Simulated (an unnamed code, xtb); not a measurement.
One start relaxed at several levels (xtb for GFN2-xTB, else the unnamed code in def2-TZVP; the unnamed code runs unrestricted): [GeH3(iBu)]+ (intended: bonds 3 C–C, 1 C–Ge, 9 C–H, 3 Ge–H), torsions set: Ge1-C2-C3-C4 = 180 deg, C2-C3-C4-H12 = -60 deg.

```xyz
17

Ge    -1.4682     1.4219    -1.1674
C     -0.0859     0.9840     0.1750
C      0.0859    -0.4937     0.5264
C      1.1818    -0.6814     1.5699
C      0.3942    -1.3144    -0.7200
H     -1.3408     2.8612    -1.5566
H     -1.3773     0.6304    -2.4349
H     -2.8569     1.2474    -0.6427
H     -0.3393     1.5407     1.0812
H      0.8683     1.3839    -0.1755
H     -0.8600    -0.8519     0.9551
H      2.1293    -0.3060     1.1877
H      1.3001    -1.7344     1.8140
H      0.9404    -0.1418     2.4840
H      1.4016    -1.0866    -1.0713
H     -0.3104    -1.0797    -1.5155
H      0.3367    -2.3800    -0.5090
```
Charge +1, spin multiplicity 2.

Bonds are judged by distance (1.2 times the sum of covalent radii, 1.32 for bridging hydrogen, 1.5 where pieces are held stiffly; atoms across a flat four-ring of two O, N, S or halogen bridges, and doubly bridged s-block atoms, are not joined).

The multiplicity alone is fixed; the levels may sit in different spatial states.

```
level         first stationary point  lowering from it (kcal/mol)  final structure  point group   C–C bonds (Å)  C–Ge bonds (Å)   C–H bonds (Å)  lowest mode (cm⁻¹)  rough cost (core-s, shared machine)
------------  ----------------------  ---------------------------  ---------------  -----------  --------------  --------------  --------------  ------------------  -----------------------------------
GFN2-xTB                     minimum                          0.0       same bonds           C1  1.490 to 1.565           2.118  1.086 to 1.096                  54                                    -
PBE                          minimum                          0.0       same bonds           C1  1.477 to 1.619           2.206  1.095 to 1.102                  51                                 1000
B3LYP (VWN5)                 minimum                          0.0       same bonds           C1      (withheld)      (withheld)      (withheld)                  53                                 2000
```

Estimate the withheld B3LYP (VWN5) entries.


- B3LYP (VWN5), C–C bonds (Å): 1.472 to 1.611
- B3LYP (VWN5), C–Ge bonds (Å): 2.259
- B3LYP (VWN5), C–H bonds (Å): 1.087 to 1.093

GFN2-xTB: Another start of this set ends 2.86 kcal/mol lower at this level (same bonds; that end against this one: C–C 1.49/1.52 against 1.49/1.51/1.57 Å; sorted bond angles differing by up to 11°; C–C–C–Ge torsions 59/76° against 65/175°, perhaps another electronic state; C1).
GFN2-xTB: This xTB method has no spin polarisation; the multiplicity only sets the occupations.
PBE, B3LYP (VWN5): At the end point <S²> = 0.75.
